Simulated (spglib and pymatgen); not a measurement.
Lu5Pt4: a form to analyse

An unreduced description of a crystal follows.

```
CELL_PARAMETERS angstrom
      7.32424     0.00000     7.36113
      0.00000    14.24574     0.00000
      0.00000    14.24574     7.36113
ATOMIC_POSITIONS crystal
  Lu 0.26582 0.27664 0.47131
  Lu 0.38646 0.39728 0.85067
  Lu 0.07103 0.06961 0.33670
  Lu 0.42787 0.65445 0.96675
  Lu 0.22441 0.70449 0.67021
  Lu 0.57103 0.11275 0.97684
  Lu 0.07103 0.75289 0.33670
  Lu 0.08125 0.62297 0.96662
  Lu 0.22441 0.45099 0.67021
  Lu 0.88646 0.41594 0.83201
  Lu 0.72441 0.78463 0.33657
  Lu 0.92787 0.98809 0.63311
  Lu 0.58125 0.26311 0.32648
  Lu 0.42787 0.90795 0.96675
  Lu 0.92787 0.24159 0.63311
  Lu 0.76582 0.29530 0.45265
  Lu 0.57103 0.42947 0.97684
  Lu 0.72441 0.03813 0.33657
  Lu 0.58125 0.57983 0.32648
  Lu 0.08125 0.93969 0.96662
  Pt 0.26527 0.52865 0.42892
  Pt 0.02087 0.15038 0.09757
  Pt 0.76527 0.46143 0.49614
  Pt 0.63141 0.76092 0.98703
  Pt 0.38701 0.65039 0.80718
  Pt 0.24491 0.91073 0.33722
  Pt 0.38701 0.23115 0.80718
  Pt 0.90737 0.78185 0.96610
  Pt 0.76527 0.04219 0.49614
  Pt 0.74491 0.61939 0.62856
  Pt 0.52087 0.93166 0.31629
  Pt 0.13141 0.54220 0.20575
  Pt 0.88701 0.16393 0.87440
  Pt 0.26527 0.10941 0.42892
  Pt 0.40737 0.07319 0.67476
  Pt 0.88701 0.58317 0.87440
```

Q: Determine the space group and list the independent atoms.

A: Orthorhombic, point group mmm, Pearson symbol oP36; the primitive cell holds 36 atoms. Sites, in one of the equivalent choices of origin:

Space group Pnma (No. 62); a = 7.324 Å, b = 14.246 Å, c = 7.361 Å, α = β = γ = 90.00°

```tsv
atom	site	symmetry	x	y	z
Lu	8d	1	0.1483	0.6232	0.3332
Lu	8d	1	0.0051	0.0916	0.1799
Lu	4c	.m.	0.1897	0.2500	0.4907
Pt	8d	1	0.1891	0.0404	0.5336
Pt	4c	.m.	0.0553	0.2500	0.8906
Pt	4c	.m.	0.3312	0.2500	0.1457
```

Coordinates from mp-1202267 of the Materials Project (computed, not measured). Worked out with spglib and pymatgen to 0.01 Å.
